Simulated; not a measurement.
# Decaying states in the gap of Cd3PI2Cl, part 2 of 2

Aim: relax a made-up compound, Cd3PI2Cl, and see how good a tunnel barrier it would be. It is built by putting Cl for part of the I in the Cd3PI3 structure of space group Pm, with the volume rescaled by atomic radii. The parent structure comes from the Materials Project.

PBEsol DFT, plane waves, PAW files (the session's first sound run).

So far, gap on the k-mesh (eV): 1.15 in steps 3, 4 and 5.

The structure was built from a prototype and need not be the compound's stable phase.

**6. Band edges at another level**

This step: PBE DFT, plane waves, PAW files.

The edges again with PBE, at the same atoms.

input.yaml

```yaml
crystal:
  lattice:
    - [7.3280257166, 0.0, 0.0823269269]
    - [0.0, 4.3663840755, 0.0]
    - [0.0186254254, 0.0, 7.2246343939]
  atoms:
    - { symbol: Cd, position: [0.4483057379, 0.0, 0.3217150833] }
    - { symbol: Cd, position: [0.5078143963, 0.5, 0.8811442784] }
    - { symbol: Cd, position: [0.0305952788, 0.5, 0.1355991734] }
    - { symbol: P, position: [0.3619117796, 0.5, 0.189553616] }
    - { symbol: I, position: [0.8552432879, 0.0, 0.3303181481] }
    - { symbol: I, position: [0.8762959936, 0.5, 0.7861061546] }
    - { symbol: Cl, position: [0.4118365259, 0.0, 0.6888985364] }
kpoints:
  mp_grid: { grid: [4, 6, 4] }
  band_path: { path: [VBM, CBM], npoints: 30 }
scf:
  occupations: { method: fixed }
hamiltonian:
  xc: pbe
output:
  eigenvalues: true
```

Started as:

```console
dft run input.yaml --threads 2 --pin off --max-ram 4096MiB --backend cpu --events-out ev --progress --plain --runs-dir out
```

Run time: 1.7 min. Hardware: 2 threads of Arm Neoverse V2, shared host; peak memory 0.85 GiB; 3.4 min of CPU time.

Numbers from this step:

- free energy: -41628.0633 eV
- Fermi energy: 5.715 eV
- gap on the k-mesh: 1.239 eV
- gap on path: 1.239 eV, by band count; negative where bands overlap
- direct gap on path: 1.239 eV

Levels at VBM (eV): -7.97, -7.93, -7.91, -7.88, -7.81, -7.75, -7.74, -7.64, -7.63, -7.59, -6.88, -4.57, -4.37, -3.37, -3.01, -2.94, -1.99, -1.77, -1.04, -0.64, -0.62, -0.42, 0.00, 1.24, 2.37, 3.11, 4.01, 5.04, 5.47, 5.83, 6.14, 6.20, 7.10, 7.51.

The searched edges give 1.24 eV, as on the mesh.

Between step 3 and this run (PBE) the value for the gap on the k-mesh moves from 1.15 eV to 1.24 eV.

**7. Complex bands at another level**

This step: PBE DFT, plane waves, PAW files; complex bands by layer matching along the plane's normal.

The complex bands at that level, over its own gap, at (0, 0) and (0.5, 0).

Changes to input.yaml since step 6:

```diff
@@ -2,5 +2,5 @@
   lattice:
-    - [7.3280257166, 0.0, 0.0823269269]
-    - [0.0, 4.3663840755, 0.0]
-    - [0.0186254254, 0.0, 7.2246343939]
+    - [7.328488154, 0.0, 0.0]
+    - [0.0, 4.366384076, 0.0]
+    - [0.099784502, 0.0, 7.223969275]
   atoms:
@@ -15,3 +15,2 @@
   mp_grid: { grid: [4, 6, 4] }
-  band_path: { path: [VBM, CBM], npoints: 30 }
 scf:
@@ -22 +21,6 @@
   eigenvalues: true
+  transmission:
+    leads: [[0, 0]]
+    kpoints: [[0.0, 0.0], [0.5, 0.0]]
+    e_range: [-1.0, 2.24]
+    de: 0.05
```

Elapsed: 92 s, on 2 threads; peak memory 1 GiB.

Numbers from this step:

| Property | Result |
| --- | --- |
| level to which the leads are filled | 0.6197 eV from the Fermi level |
| decay constant at the filling level, zone centre | 0.1444 Å⁻¹ |
| decay constant at the filling level, slowest listed point | 0.1444 Å⁻¹ |

K parallel (0, 0); values up to 1.5 1/Å, a degenerate pair printed once or twice; energies at which all values exceed this have no row. Table of Im kz of the slowest decaying states by energy, zero at the highest filled level on the SCF mesh:

| energy (eV) | decay 1 (Å⁻¹) | decay 2 (Å⁻¹) | decay 3 (Å⁻¹) | decay 4 (Å⁻¹) |
| --- | --- | --- | --- | --- |
| -1.00 | 0.0526 | 0.204 | 0.399 | 0.471 |
| -0.85 | 0.0115 | 0.113 | 0.352 | 0.462 |
| -0.70 | 0.148 | 0.282 | 0.445 | 0.945 |
| -0.50 | 0.0854 | 0.179 | 0.209 | 0.409 |
| -0.35 | 0.0740 | 0.190 | 0.198 | 0.278 |
| -0.20 | 0.113 | 0.213 | 0.283 | 0.318 |
| -0.05 | 0.132 | 0.225 | 0.340 | 0.397 |
| 0.00 | 0.00629 | 0.137 | 0.229 | 0.343 |
| 0.10 | 0.143 | 0.235 | 0.320 | 0.451 |
| 0.30 | 0.150 | 0.245 | 0.398 | 0.510 |
| 0.45 | 0.149 | 0.250 | 0.431 | 0.552 |
| 0.60 | 0.144 | 0.253 | 0.456 | 0.595 |
| 0.75 | 0.135 | 0.255 | 0.475 | 0.647 |
| 0.90 | 0.119 | 0.254 | 0.490 | 0.758 |
| 1.10 | 0.0818 | 0.251 | 0.506 | 0.772 |
| 1.25 | 0.246 | 0.515 | 0.792 | 0.796 |
| 1.40 | 0.239 | 0.523 | 0.733 | 0.838 |
| 1.55 | 0.229 | 0.529 | 0.687 | 0.847 |
| 1.70 | 0.216 | 0.533 | 0.651 | 0.821 |
| 1.90 | 0.191 | 0.537 | 0.608 | 0.788 |
| 2.05 | 0.165 | 0.538 | 0.577 | 0.764 |
| 2.20 | 0.126 | 0.539 | 0.546 | 0.741 |

K parallel (0, 0). The Re kz of states that move upwards by energy, zero at the highest filled level on the SCF mesh:

| energy (eV) | channel 1 (Å⁻¹) | channel 2 (Å⁻¹) |
| --- | --- | --- |
| -1.00 | -0.186 | - |
| -0.90 | -0.159 | - |
| -0.80 | -0.296 | -0.128 |
| -0.65 | -0.0590 | -0.0564 |
| -0.55 | - | - |
| -0.45 | -0.0728 | 0.225 |
| -0.35 | - | - |
| -0.25 | - | - |
| -0.10 | - | - |
| 0.00 | - | - |
| 0.10 | - | - |
| 0.20 | - | - |
| 0.30 | - | - |
| 0.45 | - | - |
| 0.55 | - | - |
| 0.65 | - | - |
| 0.75 | - | - |
| 0.90 | - | - |
| 1.00 | - | - |
| 1.10 | - | - |
| 1.20 | - | - |
| 1.30 | 0.0578 | - |
| 1.45 | 0.113 | - |
| 1.55 | 0.142 | - |
| 1.65 | 0.168 | - |
| 1.75 | 0.194 | - |
| 1.85 | 0.219 | - |
| 2.00 | 0.258 | - |
| 2.10 | 0.286 | - |
| 2.20 | 0.318 | - |

K parallel (0.5, 0); values up to 1.5 1/Å, a degenerate pair printed once or twice; energies at which all values exceed this have no row. The Im kz of the slowest decaying states by energy, zero at the highest filled level on the SCF mesh:

| energy (eV) | decay 1 (Å⁻¹) | decay 2 (Å⁻¹) | decay 3 (Å⁻¹) | decay 4 (Å⁻¹) |
| --- | --- | --- | --- | --- |
| -1.00 | 0.190 | 0.427 | 0.431 | 0.545 |
| -0.85 | 0.0400 | 0.406 | 0.456 | 0.564 |
| -0.75 | 0.0696 | 0.384 | 0.472 | 0.575 |
| -0.60 | 0.0896 | 0.126 | 0.139 | 0.339 |
| -0.50 | 0.129 | 0.169 | 0.223 | 0.297 |
| -0.35 | 0.163 | 0.180 | 0.203 | 0.302 |
| -0.25 | 0.180 | 0.220 | 0.338 | 0.526 |
| -0.10 | 0.185 | 0.198 | 0.240 | 0.379 |
| 0.00 | 0.208 | 0.251 | 0.272 | 0.401 |
| 0.15 | 0.219 | 0.263 | 0.343 | 0.428 |
| 0.30 | 0.227 | 0.272 | 0.389 | 0.450 |
| 0.40 | 0.231 | 0.277 | 0.412 | 0.463 |
| 0.55 | 0.235 | 0.282 | 0.439 | 0.478 |
| 0.65 | 0.236 | 0.284 | 0.454 | 0.487 |
| 0.80 | 0.236 | 0.285 | 0.473 | 0.499 |
| 0.90 | 0.235 | 0.285 | 0.484 | 0.505 |
| 1.05 | 0.231 | 0.284 | 0.497 | 0.513 |
| 1.20 | 0.224 | 0.281 | 0.508 | 0.520 |
| 1.30 | 0.218 | 0.278 | 0.515 | 0.523 |
| 1.45 | 0.206 | 0.271 | 0.525 | 0.586 |
| 1.55 | 0.196 | 0.266 | 0.528 | 0.592 |
| 1.70 | 0.177 | 0.256 | 0.532 | 0.597 |
| 1.80 | 0.160 | 0.248 | 0.534 | 0.581 |
| 1.95 | 0.126 | 0.233 | 0.536 | 0.556 |
| 2.05 | 0.0916 | 0.221 | 0.536 | 0.540 |
| 2.20 | 0.198 | 0.515 | 0.536 | 0.611 |

At the listed wavevectors the last open channel is at -0.05 eV and the next at +1.25 eV on the grid. At +0.60 eV, the grid energy nearest the filling level (the middle of the gap on the SCF mesh), the slowest state at the listed wavevectors decays with κ = 0.144 Å⁻¹, its amplitude falling by e over 6.9 Å; the first such run, plane (001), gave 0.136 Å⁻¹.

**8. What came out**

- band gap: 1.15 eV
- least decay constant at mid-gap, normal to (001): 0.136 Å⁻¹
- least decay constant at mid-gap, normal to (100): 0.141 Å⁻¹
- least decay constant, PBE: 0.144 Å⁻¹

With PBEsol, the slowest decay at the wavevectors tried is κ = 0.136 Å⁻¹, normal to (001). Through such a film the transmission near mid-gap falls as exp(−2κd), a factor of ten every 8.5 Å. The directions tried decay at nearly the same rate. A free electron under a barrier of half the gap would need a mass of 0.12 mₑ to decay at this rate. With PBE the gap goes from 1.15 to 1.24 eV and the decay constant, over the first 2 listed wavevectors, from 0.136 to 0.144 Å⁻¹. The compound is made up by substitution; its stability against other phases and against distortions of the cell's symmetry was not tested. A semilocal functional narrows gaps, while spin-orbit coupling, left out here, narrows them in compounds of heavy elements, so the error in κ can go either way.

[Logs are printed without paths, hosts, clocks, repeated set-up lines and the standing remarks that a program may print on its own settings, such as how far it seeks lower states.]

[Hosts, paths, dates, database ids (printed as entryN), source tags and the programs' standing remarks are cut or masked in the printed files.]

[New means built here by substitution; the compound itself may be known and measured.]
